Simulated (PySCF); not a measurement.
Gas-phase reaction: SiHCl₂ + SiH₄ = 2 SiH₂Cl + H

Computed with PySCF (xtb for GFN2) and rigid-rotor harmonic-oscillator thermochemistry at 1 bar. † marks an energy on the PBE0/def2-TZVP geometry and frequencies; other levels use their own. MP2 and CCSD(T) freeze the core. 6-31G* has spherical d functions here. Open shells (unrestricted): SiHCl₂ (multiplicity 2), SiH₂Cl (multiplicity 2), H (multiplicity 2); the rest are closed-shell singlets. GFN2 has no spin-polarisation term. B3LYP is the form with VWN-RPA correlation. SiHCl₂, SiH₂Cl: computed as isolated molecules; such fragments, hydroxides, amides, oligomers or adducts are transient or little studied in the gas. MP2 isn't extrapolated to the basis-set limit. CCSD(T) isn't extrapolated to the basis-set limit.

```csv
level,"ΔH°(298 K), kJ"
B3LYP/6-31G*,[?]
B3LYP/def2-TZVP†,[?]
CCSD(T)/def2-SVP†,[?]
GFN2-xTB,440
HF/def2-TZVP†,301
M06-2X/def2-TZVP†,[?]
MP2/def2-TZVPP†,378
PBE0/def2-QZVP†,371
LDA/def2-TZVP†,410
```

### Question
Some entries are withheld; supply them.

### Answer

- B3LYP/6-31G*, ΔH°(298 K), kJ: 383
- B3LYP/def2-TZVP†, ΔH°(298 K), kJ: 384
- CCSD(T)/def2-SVP†, ΔH°(298 K), kJ: 376
- M06-2X/def2-TZVP†, ΔH°(298 K), kJ: 378
